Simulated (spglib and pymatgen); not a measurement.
Total pair distribution g(r) of the ideal crystal, all pairs weighted alike, broadened by a Gaussian of σ = 0.08 Å:

```json
[
 {"r (Å)": "2.3", "g(r)": "0.00"},
 {"r (Å)": "2.4", "g(r)": "0.01"},
 {"r (Å)": "2.5", "g(r)": "0.30"},
 {"r (Å)": "2.6", "g(r)": "2.06"},
 {"r (Å)": "2.7", "g(r)": "4.23"},
 {"r (Å)": "2.8", "g(r)": "3.41"},
 {"r (Å)": "2.9", "g(r)": "1.78"},
 {"r (Å)": "3.0", "g(r)": "0.64"},
 {"r (Å)": "3.1", "g(r)": "0.07"},
 {"r (Å)": "3.2", "g(r)": "0.04"},
 {"r (Å)": "3.3", "g(r)": "0.27"},
 {"r (Å)": "3.4", "g(r)": "0.58"},
 {"r (Å)": "3.5", "g(r)": "0.71"},
 {"r (Å)": "3.6", "g(r)": "0.98"},
 {"r (Å)": "3.7", "g(r)": "1.93"},
 {"r (Å)": "3.8", "g(r)": "2.78"},
 {"r (Å)": "3.9", "g(r)": "1.90"},
 {"r (Å)": "4.0", "g(r)": "1.39"},
 {"r (Å)": "4.1", "g(r)": "0.81"},
 {"r (Å)": "4.2", "g(r)": "0.40"},
 {"r (Å)": "4.3", "g(r)": "0.16"},
 {"r (Å)": "4.4", "g(r)": "0.30"},
 {"r (Å)": "4.5", "g(r)": "0.88"},
 {"r (Å)": "4.6", "g(r)": "1.54"},
 {"r (Å)": "4.7", "g(r)": "1.57"},
 {"r (Å)": "4.8", "g(r)": "1.32"},
 {"r (Å)": "4.9", "g(r)": "0.65"},
 {"r (Å)": "5.0", "g(r)": "0.39"},
 {"r (Å)": "5.1", "g(r)": "0.46"},
 {"r (Å)": "5.2", "g(r)": "0.48"},
 {"r (Å)": "5.3", "g(r)": "0.77"},
 {"r (Å)": "5.4", "g(r)": "1.40"},
 {"r (Å)": "5.5", "g(r)": "1.04"},
 {"r (Å)": "5.6", "g(r)": "0.28"},
 {"r (Å)": "5.7", "g(r)": "0.16"},
 {"r (Å)": "5.8", "g(r)": "0.71"},
 {"r (Å)": "5.9", "g(r)": "1.58"},
 {"r (Å)": "6.0", "g(r)": "2.35"}
]
```

Question: Which structure gives this pair distribution?
A. HoS, Fm-3m (No. 225), a = b = c = 5.4714 Å, α = β = γ = 90.00°
B. Ho5S7, C2/m (No. 12), a = 12.7355 Å, b = 3.7766 Å, c = 11.5310 Å, α = γ = 90.00°, β = 104.62°
C. TiS2, C2/m (No. 12), a = 5.9357 Å, b = 3.4270 Å, c = 11.2459 Å, α = γ = 90.00°, β = 95.54°
D. SnS2, P-3m1 (No. 164), a = b = 3.6743 Å, c = 6.2288 Å, α = β = 90.00°, γ = 120.00°

Answer: B, Ho5S7, C2/m (No. 12), a = 12.7355 Å, b = 3.7766 Å, c = 11.5310 Å, α = γ = 90.00°, β = 104.62°

Other candidates: HoS, DFT-relaxed, Materials Project mp-1240; TiS2, DFT-relaxed, Materials Project mp-1062030; SnS2, DFT-relaxed, Materials Project mp-1170.

Structure: Materials Project mp-1102510, relaxed with DFT. Analysis: spglib and pymatgen, 0.01 Å.
